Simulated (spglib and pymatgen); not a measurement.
**Sr in P6₃/mmc**

```cif
data_Sr2
_chemical_formula_sum 'Sr2'
_space_group_name_H-M_alt 'P63/mmc'
_space_group_IT_number 194
_space_group_name_Hall '-P 6c 2c'
_cell_length_a 4.30120
_cell_length_b 4.30120
_cell_length_c 7.04456
_cell_angle_alpha 90.000
_cell_angle_beta 90.000
_cell_angle_gamma 120.000
loop_
_atom_site_label
_atom_site_type_symbol
_atom_site_symmetry_multiplicity
_atom_site_Wyckoff_symbol
_atom_site_fract_x
_atom_site_fract_y
_atom_site_fract_z
_atom_site_occupancy
Sr1 Sr 2 c 0.33333 0.66667 0.25000 1
```

Q: How many optical modes are there at Γ, of which symmetry, and which show in IR and Raman spectra?

A: Point group 6/mmm, 2 atoms in the primitive cell, 6 modes. Γ = B1g + E2g + A2u + E1u. Acoustic: A2u + E1u. IR active: none. Raman active: E2g. Silent: B1g. (Labels as in phonopy's character tables, standard setting.)

Structure: Materials Project mp-139, relaxed with DFT. Analysis: spglib and pymatgen, 0.01 Å.
